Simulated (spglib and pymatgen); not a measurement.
## CeSi2Ir3 structure problem

A powder of CeSi₂Ir₃ is hexagonal.

Simulated powder pattern, Cu Kα, λ = 1.54184 Å (kinematic, ideal powder, no thermal factors, no anomalous dispersion; the 18 strongest lines at most, above 1 %, up to 2θ = 90°):

```csv
2θ (°),I/Imax (%)
18.54,8.6
24.33,31
30.76,65
37.59,100
40.93,50
45.28,56
49.84,19
56.77,24
63.63,14
64.07,43
67.83,23
73.23,9.8
76.31,10
80.23,12
81.43,4.3
85.36,9.9
87.41,6.0
88.73,24
```

Question: Index the lines and give the lattice centring and cell parameters.

Answer: Centring P, a = b = 5.526 Å, c = 3.659 Å, α = β = 90.00°, γ = 120.00°. Lines: 18.54° (1 0 -1 0), 24.33° (0001), 30.76° (1 0 -1 1), 37.59° (2 0 -2 0), 40.93° (1 1 -2 1), 45.28° (2 0 -2 1), 49.84° (0002), 56.77° (2 1 -3 1), 63.63° (3 0 -3 1), 64.07° (2 0 -2 2), 67.83° (2 2 -4 0), 73.23° (2 2 -4 1), 76.31° (3 1 -4 1), 80.23° (4 0 -4 0), 81.43° (1 0 -1 3), 85.36° (4 0 -4 1), 87.41° (1 1 -2 3), 88.73° (2 2 -4 2). The structure behind the pattern has space group P6/mmm (No. 191); the lines alone need not fix it.

Structure: Materials Project mp-571044, relaxed with DFT. By spglib and pymatgen, symprec 0.01 Å.
